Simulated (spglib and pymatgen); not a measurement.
```cif
data_Al4F24Mg4Rb4
_chemical_formula_sum 'Rb4 Mg4 Al4 F24'
_space_group_name_H-M_alt 'Imma'
_space_group_IT_number 74
_space_group_name_Hall '-I 2b 2'
_cell_length_a 7.11067
_cell_length_b 7.22095
_cell_length_c 10.10805
_cell_angle_alpha 90.000
_cell_angle_beta 90.000
_cell_angle_gamma 90.000
loop_
_atom_site_label
_atom_site_type_symbol
_atom_site_symmetry_multiplicity
_atom_site_Wyckoff_symbol
_atom_site_fract_x
_atom_site_fract_y
_atom_site_fract_z
_atom_site_occupancy
Rb1 Rb 4 e 0.00000 0.25000 0.13087 1
Mg1 Mg 4 b 0.00000 0.00000 0.50000 1
Al1 Al 4 d 0.25000 0.25000 0.75000 1
F1 F 4 e 0.00000 0.75000 0.19725 1
F2 F 4 e 0.00000 0.25000 0.41889 1
F3 F 16 j 0.20517 0.07161 0.62823 1
```

**Question.** Do the factor-group analysis of the Γ-point phonons.

**Answer.** Point group mmm, 18 atoms in the primitive cell, 54 modes. Γ = 6Ag + 3B1g + 6B2g + 6B3g + 5Au + 10B1u + 9B2u + 9B3u. Acoustic: B1u + B2u + B3u. IR active: 9B1u + 8B2u + 8B3u. Raman active: 6Ag + 3B1g + 6B2g + 6B3g. Silent: 5Au. (Labels as in phonopy's character tables, standard setting.)

**Question.** Which tensor components does the point group allow?

**Answer.** 
- Point group = mmm
- Centre of inversion = yes
- Chiral (Sohncke) group = no
- Spontaneous polarisation = forbidden
- Dielectric tensor = 3 independent; non-zero ε11, ε22, ε33
- Piezoelectric tensor = all zero
- Elastic tensor = 9 independent; non-zero C11, C12, C13, C22, C23, C33, C44, C55, C66

(Cartesian frame: a along x, b in the xy plane; Voigt indices.)

Structure: Materials Project mp-1219581, relaxed with DFT. Analysis: spglib and pymatgen, 0.01 Å.
